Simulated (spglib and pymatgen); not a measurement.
Space group R-3c, hexagonal axes (No. 167); a = b = 4.636 Å, c = 14.927 Å, α = β = 90.00°, γ = 120.00°

```csv
atom,site,symmetry,x,y,z
Mg,6b,-3.,0.0000,0.0000,0.0000
C,6a,32,0.0000,0.0000,0.2500
O,18e,.2,0.2780,0.2780,0.7500
```

In the conventional cell, repeated periodically, the C atom at (0.0000, 0.0000, 0.2500) of the first cell is removed; no atom relaxes.

Question: What space group results, and how do the sites split?

Answer: Trigonal, point group 32 (order 6, from 12), Pearson symbol hP29. (No energy is implied.) Sites in one of the equivalent settings:

Space group P321 (No. 150); a = b = 4.636 Å, c = 14.927 Å, α = β = 90.00°, γ = 120.00°

```tsv
atom	site	symmetry	x	y	z
Mg	2c	3..	0.0000	0.0000	0.2500
Mg	2d	3..	0.6667	0.3333	0.0833
C	2d	3..	0.3333	0.6667	0.1667
O	6g	1	0.0553	0.6667	0.1667
O	3e	.2.	0.0000	0.2780	0.0000
Mg	2d	3..	0.3333	0.6667	0.4167
C	1b	32.	0.0000	0.0000	0.5000
C	2d	3..	0.6667	0.3333	0.3333
O	3f	.2.	0.2780	0.2780	0.5000
O	6g	1	0.9447	0.3333	0.3333
```

Structure: Materials Project mp-5348, relaxed with DFT. Worked out with spglib and pymatgen to 0.01 Å.
